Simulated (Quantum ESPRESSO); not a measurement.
The steps of a band-structure calculation for Mg₂C₃ (P1, 10 atoms in the cell) with Quantum ESPRESSO.

Level of theory: LDA (PZ), GBRV 1.5 ultrasoft (LDA) pseudopotentials (plane waves; Quantum ESPRESSO).

Step 1 (scf):

```fortran
&CONTROL
  calculation = 'scf'
  prefix = 'scf'
  outdir = './work'
  pseudo_dir = './'
  tprnfor = .true.
  tstress = .true.
/
&SYSTEM
  ibrav = 0
  celldm(1) = 9.9994857885
  nat = 10
  ntyp = 2
  ecutwfc = 40
  ecutrho = 200
  occupations = 'fixed'
  nbnd = 36
/
&ELECTRONS
  conv_thr = 1e-10
  mixing_beta = 0.5
/
ATOMIC_SPECIES
Mg    24.3050  mg_lda_v1.4.uspp.F.UPF
C     12.0110  c_lda_v1.2.uspp.F.UPF
ATOMIC_POSITIONS {crystal}
Mg    0.8980200000    0.2179980000    0.5184900000
Mg    0.0905370000    0.7937340000    0.4706760000
Mg    0.4042960000    0.2834230000   -0.0196910000
Mg    0.6094590000    0.7333040000    0.0153210000
C     0.7052040000    0.8797670000    0.5083790000
C     0.2769630000    0.0860370000    0.5216850000
C     0.1977770000    0.6288170000    0.0190960000
C     0.7928610000    0.3736770000    0.0360570000
C     0.0169420000    0.4937160000   -0.0208220000
C     0.5079430000    0.0095270000    0.4508080000
K_POINTS {automatic}
2 2 3  0 0 0
CELL_PARAMETERS {alat}
   1.0000000000     0.0000000000     0.0000000000
   0.0000000000     1.2185448360     0.0000000000
   0.0000000000     0.0000000000     0.7072077861
```

Step 2 (bands):

```fortran
&CONTROL
  calculation = 'bands'
  prefix = 'scf'
  outdir = './work'
  pseudo_dir = './'
  verbosity = 'high'
/
&SYSTEM
  ibrav = 0
  celldm(1) = 9.9994857885
  nat = 10
  ntyp = 2
  ecutwfc = 40
  ecutrho = 200
  occupations = 'fixed'
  nbnd = 43
/
&ELECTRONS
  conv_thr = 1e-10
  startingwfc = 'random'
  diago_thr_init = 1.0d-6
  diagonalization = 'cg'
/
ATOMIC_SPECIES
Mg    24.3050  mg_lda_v1.4.uspp.F.UPF
C     12.0110  c_lda_v1.2.uspp.F.UPF
ATOMIC_POSITIONS {crystal}
Mg    0.8980200000    0.2179980000    0.5184900000
Mg    0.0905370000    0.7937340000    0.4706760000
Mg    0.4042960000    0.2834230000   -0.0196910000
Mg    0.6094590000    0.7333040000    0.0153210000
C     0.7052040000    0.8797670000    0.5083790000
C     0.2769630000    0.0860370000    0.5216850000
C     0.1977770000    0.6288170000    0.0190960000
C     0.7928610000    0.3736770000    0.0360570000
C     0.0169420000    0.4937160000   -0.0208220000
C     0.5079430000    0.0095270000    0.4508080000
K_POINTS {crystal_b}
16
  0.00000000   0.00000000   0.00000000   8  ! G
  0.00000000   0.00000000   0.50000000   6  ! X
  0.50000000   0.00000000   0.50000000   8  ! S
  0.50000000   0.00000000   0.00000000   6  ! Y
  0.00000000   0.00000000   0.00000000   5  ! G
  0.00000000   0.50000000   0.00000000   8  ! Z
  0.00000000   0.50000000   0.50000000   6  ! U
  0.50000000   0.50000000   0.50000000   8  ! R
  0.50000000   0.50000000   0.00000000   6  ! T
  0.00000000   0.50000000   0.00000000   1  ! Z
  0.50000000   0.00000000   0.00000000   5  ! Y
  0.50000000   0.50000000   0.00000000   1  ! T
  0.00000000   0.50000000   0.50000000   5  ! U
  0.00000000   0.00000000   0.50000000   1  ! X
  0.50000000   0.00000000   0.50000000   5  ! S
  0.50000000   0.50000000   0.50000000   1  ! R
CELL_PARAMETERS {alat}
   1.0000000000     0.0000000000     0.0000000000
   0.0000000000     1.2185448360     0.0000000000
   0.0000000000     0.0000000000     0.7072077861
```

Step 3 (bands.x):

```fortran
&BANDS
  prefix = 'scf'
  outdir = './work'
  filband = 'bands.dat'
  lsym = .false.
/
```

Output of bands (abridged):

```
     Atomic positions and unit cell read from directory:
     ./work/scf.save/
     G-vector sticks info
     --------------------
     sticks:   dense  smooth     PW     G-vecs:    dense   smooth      PW
     Sum        1939    1549    461                41177    29457    4831

     bravais-lattice index     =            0
     lattice parameter (alat)  =       9.9995  a.u.
     unit-cell volume          =     861.6315 (a.u.)^3
   [... lines left out ...]

     Smooth grid:    29457 G-vectors     FFT dimensions: (  45,  50,  30)

     The potential is recalculated from file :
     ./work/scf.save/charge-density

     Band Structure Calculation
     CG style diagonalization

     ethr =  1.00E-06,  avg # of iterations = 27.4

     End of band structure calculation

          k = 0.0000 0.0000 0.0000 (  3691 PWs)   bands (ev):

   -68.5956 -68.2166 -67.9284 -67.9161 -36.0615 -36.0367 -36.0005 -35.6942
   -35.6467 -35.6329 -35.4137 -35.3842 -35.3633 -35.3610 -35.3450 -35.3436
    -9.3620  -8.9047  -5.6960  -5.5150  -0.3547  -0.0549   0.4636   0.9655
     1.6326   2.2044   2.5167   2.9579   3.4934   5.2349   5.8527   6.0340
     8.1677   8.6254   9.3329  10.2777  10.5657  10.9999  11.9161  12.3380
    12.4954  13.4258  13.5081

          k = 0.0000 0.0000 0.0884 (  3703 PWs)   bands (ev):

   -68.5956 -68.2166 -67.9284 -67.9161 -36.0615 -36.0370 -36.0003 -35.6942
   -35.6469 -35.6328 -35.4137 -35.3842 -35.3633 -35.3611 -35.3451 -35.3436
    -9.3507  -8.9000  -5.6894  -5.5078  -0.3416  -0.0506   0.4650   0.9768
     1.5627   2.1526   2.5245   2.9493   3.5015   5.2303   5.7764   5.9657
     8.2233   8.6518   9.3562  10.2301  10.5477  10.8826  12.0517  12.3960
    12.5776  13.4919  13.5762

   [... 78 blocks of this kind left out ...]
```

Output of bands.x (abridged):

```
     Reading xml data from directory:

     ./work/scf.save/

     G-vector sticks info
     --------------------
     sticks:   dense  smooth     PW     G-vecs:    dense   smooth      PW
     Sum        1939    1549    461                41177    29457    4831

     Reading collected, re-writing distributed wavefunctions
     high-symmetry point:  0.0000 0.0000 0.0000   x coordinate   0.0000
     high-symmetry point:  0.0000 0.0000 0.7070   x coordinate   0.7070
     high-symmetry point:  0.5000 0.0000 0.7070   x coordinate   1.2070
     high-symmetry point:  0.5000 0.0000 0.0000   x coordinate   1.9140
     high-symmetry point:  0.0000 0.0000 0.0000   x coordinate   2.4140
     high-symmetry point:  0.0000 0.4103 0.0000   x coordinate   2.8243
   [... 5 lines left out ...]
     high-symmetry point:  0.5000 0.4103 0.0000   x coordinate   5.6487
     high-symmetry point:  0.0000 0.4103 0.7070   x coordinate   5.6487
     high-symmetry point:  0.0000 0.0000 0.7070   x coordinate   6.0590
     high-symmetry point:  0.5000 0.0000 0.7070   x coordinate   6.0590
     high-symmetry point:  0.5000 0.4103 0.7070   x coordinate   6.4693

     Plottable bands (eV) written to file bands.dat.gnu
     Bands written to file bands.dat

   JOB DONE.
```

The gap along the path is 1.19 eV.

The starting cell comes from a database of computed structures (which also holds hypothetical and non-ambient phases and stackings), without a prior relaxation at this level. Its atoms were displaced at random from the sites of space group no. 58.
